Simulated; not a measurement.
Bond stretch in GeC, lowest triplet found (which spin is the ground state isn't settled by this scan).

Levels of theory: ROHF/cc-pVDZ; ROMP2 = unnamed code with MP2 on ROHF/cc-pVDZ, cores with 3d frozen; ROCCSD = CCSD on ROHF/cc-pVDZ, cores with 3d frozen; ROCCSD(T) = CCSD(T) on ROHF/cc-pVDZ, cores with 3d frozen run with an electronic-structure code; UHF/cc-pVDZ; UMP2 = MP2 on UHF/cc-pVDZ, cores with 3d frozen; UCCSD = CCSD on UHF/cc-pVDZ, cores with 3d frozen; UCCSD(T) = unnamed code with CCSD(T) on UHF/cc-pVDZ, cores with 3d frozen; CASSCF(8,8)/cc-pVDZ; MRCISD+Q = FIC MRCISD+Q on CASSCF(8,8)/cc-pVDZ, cores with 3d frozen; NEVPT2 = SC NEVPT2 on CASSCF(8,8)/cc-pVDZ, cores with 3d frozen; NEVPT4(SD) = FIC NEVPT4(SD) on CASSCF(8,8)/cc-pVDZ, cores with 3d frozen; ROCCSDT = CCSDT on ROHF/cc-pVDZ, cores with 3d frozen; UCCSDT = unnamed code with CCSDT on UHF/cc-pVDZ, cores with 3d frozen; UCCSDT(Q) = unnamed code with CCSDT(Q) on UHF/cc-pVDZ, cores with 3d frozen; UKS-BLYP = unrestricted BLYP/cc-pVDZ; UKS-PBE = unnamed code with unrestricted PBE/cc-pVDZ; FCI = full CI/cc-pVDZ, cores with 3d frozen run with an electronic-structure code.

All curves are set to zero at 1.86 Å and compared with full CI in the same basis at 1.86, 1.90, 1.99, 2.04, 2.13, 2.21, 2.34 Å.

Question: Order the methods by the spread of their error (largest minus smallest) over these points.

Answer: UCCSDT(Q) has the smallest spread and ROCCSDT the largest. In order (kcal/mol): UCCSDT(Q) 0.06, NEVPT4(SD) 0.18, MRCISD+Q 0.19, UCCSDT 0.37, NEVPT2 0.67, UCCSD 1.01, UCCSD(T) 1.43, CASSCF(8,8) 2.00, ROHF 2.32, UMP2 3.30, UKS-PBE 4.82, UKS-BLYP 6.54, ROCCSD 6.68, UHF 7.98, ROMP2 9.06, ROCCSD(T) 9.10, ROCCSDT 10.64.

Errors against full CI at some of the points (kcal/mol):

```tsv
method	2.34 Å
UCCSDT(Q)	-0.1
NEVPT4(SD)	0.2
MRCISD+Q	0.2
UCCSDT	0.4
NEVPT2	0.7
UCCSD	0.7
UCCSD(T)	1.4
CASSCF(8,8)	2.0
ROHF	-1.2
UMP2	-3.3
UKS-PBE	-3.3
UKS-BLYP	-6.1
ROCCSD	-6.7
UHF	-8.0
ROMP2	5.2
ROCCSD(T)	-9.1
ROCCSDT	-10.6
```

The scan ran from 1.40 to 6.64 Å; beyond the distances shown full CI changes its symmetry label. The T1 diagnostic of CCSD on the restricted reference of ROMP2, ROCCSD, ROCCSD(T), ROCCSDT exceeds 0.045 at 1.40 to 1.80, 2.04 to 2.34 Å. At the minimum ROCCSD, ROCCSD(T), ROCCSDT lies far from FCI: another state is possible. The unrestricted determinant behind UHF, UMP2, UCCSD, UCCSD(T), UCCSDT, UCCSDT(Q) is spin-contaminated at 1.54 to 2.34 Å (<S²> up to 2.9, against 2.00 for a pure triplet).
